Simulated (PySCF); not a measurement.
Gas-phase reaction: 3 Cl2 + C4H10 (n-butane) = 2 CH3CCl3 + 4 H

Method: PySCF energies plus ideal-gas RRHO corrections (1 bar). S°(298 K) at PBE0/def2-TZVP differs from the NASA 1993 table for C4H10 (n-butane) (-9 J/mol/K); whether the harmonic model or the table's entry is off was not settled. † marks an energy on the PBE0/def2-TZVP geometry and frequencies; other levels use their own. MP2 and CCSD(T) freeze the core. 6-31G* has spherical d functions here. Open shells (unrestricted): H (multiplicity 2); the rest are closed-shell singlets. B3LYP is the form with VWN-RPA correlation. MP2 isn't extrapolated to the basis-set limit; its ΔH°(298 K) is 535.4 kJ in def2-SVP and 601.4 kJ in def2-TZVPP. CCSD(T) isn't extrapolated to the basis-set limit. The harmonic model lacks anharmonicity and excited electronic states, which grow with temperature; levels with a mode under 35 cm⁻¹ are left out. Internal rotation in C4H10 (n-butane), CH3CCl3 is treated as a harmonic vibration of one conformer, which makes the entropy rough.

ΔH° and ΔS° at 298 K: B3LYP/6-31G* 715 kJ, 127 J/K; CCSD(T)/def2-SVP† 629 kJ, 129 J/K; HF/def2-TZVP† 550 kJ, 129 J/K; MP2/def2-TZVPP† 601 kJ, 129 J/K; PBE/def2-TZVP† 691 kJ, 129 J/K; PBE0/def2-SVP† 633 kJ, 129 J/K.

Question: With the heat capacities included, give log10 K (1 bar) at 500, 1000, 1600, 1800, 2000 K from B3LYP/6-31G*, CCSD(T)/def2-SVP†, HF/def2-TZVP†, MP2/def2-TZVPP†, PBE/def2-TZVP†, PBE0/def2-SVP†.

Answer: 
```
T (K)  B3LYP/6-31G*  CCSD(T)/def2-SVP†  HF/def2-TZVP†  MP2/def2-TZVPP†  PBE/def2-TZVP†  PBE0/def2-SVP†
-----  ------------  -----------------  -------------  ---------------  --------------  --------------
500           -67.6              -58.5          -50.3            -55.7           -65.1           -58.9
1000          -28.9              -24.3          -20.2            -22.9           -27.6           -24.5
1600          -13.9              -11.0           -8.5            -10.1           -13.1           -11.2
1800          -11.1               -8.5           -6.2             -7.7           -10.3            -8.6
2000           -8.8               -6.5           -4.5             -5.8            -8.1            -6.6
```
